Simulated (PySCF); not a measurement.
Gas-phase reaction: 2 InH3 + InF3 = 3 InH + 3 HF

Computed with PySCF and rigid-rotor harmonic-oscillator thermochemistry at 1 bar. † marks an energy on the PBE0/def2-TZVP geometry and frequencies; other levels use their own. CCSD(T) freezes the core. All species are closed-shell singlets. In: scalar-relativistic def2 core potential, no spin-orbit coupling. InH3, InH: computed as isolated molecules; such fragments, hydroxides, amides, oligomers or adducts are transient or little studied in the gas. CCSD(T) isn't extrapolated to the basis-set limit.

PBE0/def2-TZVP gives ΔH°(298 K) = 148 kJ.

**Question.** What do HF/def2-TZVP†, CCSD(T)/def2-SVP†, PBE0/def2-QZVP† give?

**Answer.** HF/def2-TZVP†: 132 kJ; CCSD(T)/def2-SVP†: 151 kJ; PBE0/def2-QZVP†: 137 kJ. For scale, ΔH°(298 K) is 148 kJ at this level, 180 kJ at ωB97M-V/def2-TZVP†, and runs from 90 to 218 kJ over the 18 levels computed († marks an energy on the PBE0/def2-TZVP geometry).
